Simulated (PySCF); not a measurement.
Gas-phase reaction: 3 SiH2Cl2 + 2 Si ⇌ 2 SiCl3 + 3 SiH2

Method: PySCF energies plus ideal-gas RRHO corrections (1 bar). The comparison is the NASA 1993 polynomial table, which mixes measured and estimated data. After a fit of one offset per element over all species, the range-separated, M06-2X, PBE0/def2-QZVP and CCSD(T)/def2-TZVPP enthalpies, where run, lie to one side of the table for SiCl3 (+68 kJ/mol): a fault of the table's entry, another state or a shared error of the levels is possible; this was not checked at source. † marks an energy on the PBE0/def2-TZVP geometry and frequencies; other levels use their own. MP2 and CCSD(T) freeze the core. 6-31G* has spherical d functions here. Open shells (unrestricted): Si (multiplicity 3), SiCl3 (multiplicity 2); the rest are closed-shell singlets. Spin-orbit splitting is ignored; it lowers the true energy and changes the entropy of Si. For this reaction the table lies outside the span of B3LYP, CCSD(T), M06-2X, MP2, PBE0, r2SCAN, ωB97M-V, ωB97X-V in their largest bases here; which side is off was not settled. MP2 isn't extrapolated to the basis-set limit. CCSD(T) isn't extrapolated to the basis-set limit. The table's entry may be an old estimate for SiH2Cl2, SiCl3, SiH2 (not checked at source).

| level | ΔH°(298 K), kJ |
|---|---|
| table | 16.8 |
| CCSD(T)/def2-SVP† | 228.5 |
| HF/6-31G* | ___ |
| HF/def2-TZVP† | 313.1 |
| MP2/def2-TZVPP† | ___ |
| PBE0/def2-QZVP† | ___ |
| r2SCAN/def2-TZVP† | 198.7 |
| LDA/def2-TZVP† | 142.3 |
| ωB97M-V/def2-TZVP† | ___ |

**Question.** What belongs in the gaps?

**Answer.** 
- HF/6-31G*, ΔH°(298 K), kJ: 324.9
- MP2/def2-TZVPP†, ΔH°(298 K), kJ: 242.9
- PBE0/def2-QZVP†, ΔH°(298 K), kJ: 196.5
- ωB97M-V/def2-TZVP†, ΔH°(298 K), kJ: 177.6
